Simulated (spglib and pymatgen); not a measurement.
Simulated powder pattern, Cu Kα1, λ = 1.54056 Å (kinematic, ideal powder, no thermal factors, no anomalous dispersion; the 14 strongest lines at most, above 1 %, up to 2θ = 90°):

```tsv
2θ (°)	I/Imax (%)
22.06	18
24.08	7.7
37.45	15
39.96	80
43.52	19
43.89	83
45.00	21
45.02	100
49.31	15
69.25	21
72.04	17
74.48	30
79.89	21
86.21	9.0
```

Question: Which structure gives this pattern?
A) Dy2Ti3Si4, P4₁2₁2 (No. 92), a = b = 7.0472 Å, c = 12.9359 Å, α = β = γ = 90.00°
B) Ti2Cr3Si, P6₃/mmc (No. 194), a = b = 4.7987 Å, c = 8.0515 Å, α = β = 90.00°, γ = 120.00°
C) Ti2Si6W, C222 (No. 21), a = 4.6886 Å, b = 8.1155 Å, c = 6.4840 Å, α = β = γ = 90.00°
D) V3Cr3Si2, R32, hexagonal axes (No. 155), a = b = 6.4655 Å, c = 7.9262 Å, α = β = 90.00°, γ = 120.00°

Answer: B, Ti2Cr3Si, P6₃/mmc (No. 194), a = b = 4.7987 Å, c = 8.0515 Å, α = β = 90.00°, γ = 120.00°

Other candidates: Ti2Si6W, DFT-relaxed, Materials Project mp-1217077; V3Cr3Si2, DFT-relaxed, Materials Project mp-1216481; Dy2Ti3Si4, DFT-relaxed, Materials Project mp-19950.

Structure: Materials Project mp-1217151, relaxed with DFT. By spglib and pymatgen, symprec 0.01 Å.
